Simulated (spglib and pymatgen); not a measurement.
# Co$_{21}$(B$_{3}$Sb)$_{2}$ structure problem

A powder of Co$_{21}$(B$_{3}$Sb)$_{2}$ is cubic.

Simulated powder pattern, Fe Kα, λ = 1.93735 Å (kinematic, ideal powder, no thermal factors, no anomalous dispersion; the 18 strongest lines at most, above 1 %, up to 2θ = 90°):

| 2θ (°) | I/Imax (%) |
|---|---|
| 18.31 | 1.3 |
| 21.18 | 7.1 |
| 30.13 | 6.2 |
| 35.48 | 1.2 |
| 43.13 | 2.0 |
| 48.52 | 52 |
| 53.50 | 52 |
| 57.04 | 100 |
| 62.63 | 30 |
| 65.86 | 26 |
| 66.91 | 5.8 |
| 71.06 | 8.2 |
| 74.10 | 3.9 |
| 75.10 | 14 |
| 82.02 | 1.6 |
| 86.88 | 2.3 |

**Question.** Index the lines and give the lattice centring and cell parameters.

**Answer.** With 1/d² = (h² + k² + l²)/a², the values of sin²θ stand in the ratios 3 : 4 : 8 : 11 : 16 : 20 : 24 : 27 : 32 : 35 : 36 : 40 : 43 : 44 : 51 : 56. Centring F, a = b = c = 10.5427 Å, α = β = γ = 90.00°. Lines: 18.31° (111), 21.18° (200), 30.13° (220), 35.48° (311), 43.13° (400), 48.52° (420), 53.50° (422), 57.04° (333)+(511), 62.63° (440), 65.86° (531), 66.91° (600)+(442), 71.06° (620), 74.10° (533), 75.10° (622), 82.02° (711)+(551), 86.88° (642). The structure behind the pattern has space group Fm-3m (No. 225); the lines alone need not fix it.

Structure: Materials Project mp-505544, relaxed with DFT. Worked out with spglib and pymatgen to 0.01 Å.
